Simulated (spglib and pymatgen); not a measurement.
Er$_{2}$Mo$_{2}$C$_{3}$ in C2/m

```cif
data_C6Er4Mo4
_chemical_formula_sum 'Er4 Mo4 C6'
_space_group_name_H-M_alt 'C2/m'
_space_group_IT_number 12
_space_group_name_Hall '-C 2y'
_cell_length_a 11.22119
_cell_length_b 3.34836
_cell_length_c 5.62015
_cell_angle_alpha 90.000
_cell_angle_beta 108.489
_cell_angle_gamma 90.000
loop_
_atom_site_label
_atom_site_type_symbol
_atom_site_symmetry_multiplicity
_atom_site_Wyckoff_symbol
_atom_site_fract_x
_atom_site_fract_y
_atom_site_fract_z
_atom_site_occupancy
Er1 Er 4 i 0.38546 0.00000 0.18122 1
Mo1 Mo 4 i 0.14918 0.00000 0.37103 1
C1 C 2 c 0.50000 0.50000 0.50000 1
C2 C 4 i 0.22948 0.50000 0.25417 1
```

### Question
How many optical modes are there at Γ, of which symmetry, and which show in IR and Raman spectra?

### Answer
Point group 2/m, 7 atoms in the primitive cell, 21 modes. Γ = 6Ag + 3Bg + 4Au + 8Bu. Acoustic: Au + 2Bu. IR active: 3Au + 6Bu. Raman active: 6Ag + 3Bg. Silent: none. (Labels as in phonopy's character tables, standard setting.)

### Question
Can this crystal be polar, piezoelectric or chiral, and how many independent tensor components has it?

### Answer
Point group: 2/m
Centre of inversion: yes
Chiral (Sohncke) group: no
Spontaneous polarisation: forbidden
Dielectric tensor: 4 independent; non-zero ε11, ε22, ε33, ε13
Piezoelectric tensor: all zero
Elastic tensor: 13 independent; non-zero C11, C12, C13, C15, C22, C23, C25, C33, C35, C44, C46, C55, C66

(Cartesian frame: b along y, a along x; Voigt indices.)

Coordinates from mp-1077960 of the Materials Project (computed, not measured). By spglib and pymatgen, symprec 0.01 Å.
